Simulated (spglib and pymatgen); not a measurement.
## CsMgBr3: one structure

Given:

```yaml
crystal:
  lattice:
    - [7.64835, 0.00000, 0.00000]
    - [-3.82417, 6.62367, 0.00000]
    - [0.00000, 0.00000, 6.50989]
  atoms:
    - { symbol: Cs, position: [0.66667, 0.33333, 0.25000] }
    - { symbol: Cs, position: [0.33333, 0.66667, 0.75000] }
    - { symbol: Mg, position: [0.00000, 0.00000, 0.50000] }
    - { symbol: Mg, position: [0.00000, 0.00000, 0.00000] }
    - { symbol: Br, position: [0.67969, 0.83985, 0.25000] }
    - { symbol: Br, position: [0.32031, 0.16015, 0.75000] }
    - { symbol: Br, position: [0.83985, 0.67969, 0.75000] }
    - { symbol: Br, position: [0.16015, 0.32031, 0.25000] }
    - { symbol: Br, position: [0.16015, 0.83985, 0.25000] }
    - { symbol: Br, position: [0.83985, 0.16015, 0.75000] }
```

Question: Determine the space group and list the independent atoms.

Answer: Hexagonal, point group 6/mmm, Pearson symbol hP10; the primitive cell holds 10 atoms. Sites, in one of the equivalent choices of origin:

Space group P6₃/mmc (No. 194); a = b = 7.648 Å, c = 6.510 Å, α = β = 90.00°, γ = 120.00°

```tsv
atom	site	symmetry	x	y	z
Cs	2d	-6m2	0.6667	0.3333	0.2500
Mg	2a	-3m.	0.0000	0.0000	0.0000
Br	6h	mm2	0.1602	0.3203	0.2500
```

Structure: Materials Project mp-29750, relaxed with DFT. (spglib and pymatgen; tolerance 0.01 Å.)
